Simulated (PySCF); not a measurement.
Gas-phase reaction: 4 CH2CHF + C6H6 = 2 CHF2 + 4 C3H4 (allene)

Computed with PySCF and rigid-rotor harmonic-oscillator thermochemistry at 1 bar. † marks an energy on the PBE0/def2-TZVP geometry and frequencies; other levels use their own. MP2 freezes the core. 6-31G* has spherical d functions here. Open shells (unrestricted): CHF2 (multiplicity 2); the rest are closed-shell singlets. B3LYP is the form with VWN-RPA correlation. CHF2: computed as isolated molecules; such fragments, hydroxides, amides, oligomers or adducts are transient or little studied in the gas. MP2 isn't extrapolated to the basis-set limit; its ΔH°(298 K) is 801.9 kJ in def2-SVP and 799.7 kJ in def2-TZVPP. The harmonic model lacks anharmonicity and excited electronic states, which grow with temperature; levels with a mode under 35 cm⁻¹ are left out.

```
level           ΔE electronic, kJ  ΔH°(298 K), kJ  ΔS°(298 K), J/K  ΔG°(1800 K), kJ
--------------  -----------------  --------------  ---------------  ---------------
B3LYP/6-31G*                  752             717              203              333
MP2/def2-SVP†                 838             802              205              413
PBE/def2-SVP                  775             737              207              343
PBE/def2-TZVP†                740             704              205              316
LDA/def2-TZVP†                842             806              205              417
```
ΔH° is lowest at PBE/def2-TZVP† and highest at LDA/def2-TZVP†. No reference value is set beside these.
